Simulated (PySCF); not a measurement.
C2H2BFO2, SMILES O=C1B(OC1)F.

Geometry optimised at B3LYP-D3(BJ)/def2-SVP. This is a generated structure with no PubChem entry under its InChIKey; it may be hypothetical.

All values below come from TDA-LC-ωPBE/def2-SVPD run with PySCF 2.14.0.

Vertical excitations. Isolated molecule, no solvent. State labels are in the subgroup Cs.

Computed UV-visible absorptions:
```tsv
state	symmetry	energy (eV)	λ (nm)	f	main pairs
S1	A"	3.26	380	0.001	HOMO→LUMO 96 %
S2	A"	7.12	174	0.001	HOMO−2→LUMO 94 %
S3	A'	7.30	170	0.006	HOMO−1→LUMO 96 %
S4	A'	7.63	163	0.004	HOMO→LUMO+1 66 %, HOMO→LUMO+3 24 %
S5	A"	8.00	155	0.018	HOMO→LUMO+4 36 %, HOMO→LUMO+8 26 %, HOMO−4→LUMO 25 %
S6	A'	8.21	151	0.038	HOMO→LUMO+3 42 %, HOMO→LUMO+1 18 %, HOMO→LUMO+5 16 %, HOMO→LUMO+2 12 %
S7	A"	8.66	143	0.007	HOMO−4→LUMO 39 %, HOMO→LUMO+4 29 %, HOMO−5→LUMO 20 %
S8	A'	8.69	143	0.074	HOMO→LUMO+2 66 %, HOMO−3→LUMO 10 %
S9	A'	9.35	133	0.230	HOMO−3→LUMO 65 %
S10	A"	9.49	131	0.001	HOMO−5→LUMO 49 %, HOMO→LUMO+8 13 %, HOMO→LUMO+4 12 %, HOMO−4→LUMO 9 %
T1	A"	2.46	503	0	HOMO→LUMO 96 %
T2	A'	5.65	219	0	HOMO−3→LUMO 84 %
T3	A'	6.14	202	0	HOMO−1→LUMO 90 %
T4	A"	6.34	195	0	HOMO−2→LUMO 85 %
```
Triplets are in the Tamm–Dancoff approximation.
